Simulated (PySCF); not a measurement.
Gas-phase reaction: 5 SiHF + 4 HF = Si2H6 + 3 SiHF3

Energies from PySCF, thermal terms from the rigid-rotor harmonic-oscillator model, ideal gas at 1 bar. † marks an energy on the PBE0/def2-TZVP geometry and frequencies. All species are closed-shell singlets. B3LYP is the form with VWN-RPA correlation. SiHF: computed as isolated molecules; such fragments, hydroxides, amides, oligomers or adducts are transient or little studied in the gas.

```csv
level,"ΔH°(298 K), kJ"
B3LYP/def2-TZVP†,…
HF/def2-TZVP†,-1714
PBE0/def2-QZVP†,-1666
PBE0/def2-SVP†,-1661
LDA/def2-TZVP†,…
```

**Question.** Complete the blanks.

**Answer.** 
- B3LYP/def2-TZVP†, ΔH°(298 K), kJ: -1617
- LDA/def2-TZVP†, ΔH°(298 K), kJ: -1775
